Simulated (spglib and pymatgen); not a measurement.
```
Eu(SiRh)2
1.0
   -2.04874     2.04874     5.11872
    2.04874    -2.04874     5.11872
    2.04874     2.04874    -5.11872
Eu Si Rh
1 2 2
Direct
  0.00000   0.00000   0.00000
  0.62978   0.62978   0.00000
  0.37022   0.37022   0.00000
  0.75000   0.25000   0.50000
  0.25000   0.75000   0.50000
```

Q: Give the reciprocal lattice vectors (with 2π) and the volume of the Brillouin zone.

A: rows in 1/Å:
```
0.0000  1.5334  0.6137
1.5334  0.0000  0.6137
1.5334  1.5334  0.0000
```

Zone volume 2.886 Å⁻³.

Q: Reduce the Γ-centred 12×12×12 Monkhorst–Pack mesh by symmetry and time reversal: how many points are left?

A: 163 of 1728.

Coordinates from mp-21383 of the Materials Project (computed, not measured). By spglib and pymatgen, symprec 0.01 Å.
